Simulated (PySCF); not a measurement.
Gas-phase reaction: 2 CH3OCH3 = HCOOH + C3H6 (propylene) + 4 H

Computed with PySCF and rigid-rotor harmonic-oscillator thermochemistry at 1 bar. The comparison is the NASA 1993 polynomial table, which mixes measured and estimated data. † marks an energy on the PBE0/def2-TZVP geometry and frequencies; other levels use their own. MP2 freezes the core. 6-31G* has spherical d functions here. Open shells (unrestricted): H (multiplicity 2); the rest are closed-shell singlets. B3LYP is the form with VWN-RPA correlation. MP2 isn't extrapolated to the basis-set limit; its ΔH°(298 K) is 781.2 kJ in def2-SVP and 828.1 kJ in def2-TZVPP. The harmonic model lacks anharmonicity and excited electronic states, which grow with temperature; levels with a mode under 35 cm⁻¹ are left out. Internal rotation in CH3OCH3, HCOOH, C3H6 (propylene) is treated as a harmonic vibration of one conformer, which makes the entropy rough.

```tsv
level	ΔH°(298 K), kJ	minus table	ΔG°(1800 K), kJ
table	881.4	-	5.0
B3LYP/6-31G*	914.5	33.1	35.1
BLYP/def2-TZVP†	841.9	-39.5	-33.6
HF/def2-TZVP†	673.8	-207.6	-201.7
M06-2X/def2-TZVP†	889.0	7.6	13.6
MP2/def2-TZVPP†	828.1	-53.3	-47.4
PBE/def2-SVP	837.8	-43.6	-39.2
PBE/def2-TZVP†	835.8	-45.6	-39.7
PBE0/def2-SVP†	858.2	-23.2	-17.3
LDA/def2-TZVP†	968.1	86.7	92.6
```
